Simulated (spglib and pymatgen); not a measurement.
```cif
data_Ge4In4O14
_chemical_formula_sum 'In4 Ge4 O14'
_space_group_name_H-M_alt 'C2/m'
_space_group_IT_number 12
_space_group_name_Hall '-C 2y'
_cell_length_a 6.70163
_cell_length_b 8.83646
_cell_length_c 4.95382
_cell_angle_alpha 90.000
_cell_angle_beta 102.411
_cell_angle_gamma 90.000
loop_
_atom_site_label
_atom_site_type_symbol
_atom_site_symmetry_multiplicity
_atom_site_Wyckoff_symbol
_atom_site_fract_x
_atom_site_fract_y
_atom_site_fract_z
_atom_site_occupancy
In1 In 4 g 0.00000 0.30702 0.00000 1
Ge1 Ge 4 i 0.23410 0.00000 0.40716 1
O1 O 8 j 0.23980 0.16556 0.21167 1
O2 O 2 c 0.50000 0.50000 0.50000 1
O3 O 4 i 0.09027 0.50000 0.27347 1
```

Q: Decompose the zone-centre vibrations into irreducible representations and say which are IR or Raman active.

A: Point group 2/m, 11 atoms in the primitive cell, 33 modes. Γ = 8Ag + 7Bg + 7Au + 11Bu. Acoustic: Au + 2Bu. IR active: 6Au + 9Bu. Raman active: 8Ag + 7Bg. Silent: none. (Labels as in phonopy's character tables, standard setting.)

Structure: Materials Project mp-5280, relaxed with DFT. (spglib and pymatgen; tolerance 0.01 Å.)
